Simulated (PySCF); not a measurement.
Isomers of CH5B3. Gas-phase values, no solvent. One relaxed conformer stands for each flexible species; it need not be the lowest. Strings in code marks are SMILES.

All values below come from PySCF with CAM-B3LYP-D3(BJ)/def2-TZVP. Delta-SCF ions had no search for a lower state. Excitations are Tamm–Dancoff values on a coarser integration grid. The basis has no diffuse functions, so Rydberg states are missing or too high.

```csv
species,S1 excitation (TDA) (eV),vertical ionisation energy (Delta-SCF) (eV)
`CBB=B`,0.25,8.14
`C1B(B)B1`,3.94,9.60
`BBB=C`,3.94,9.11
```
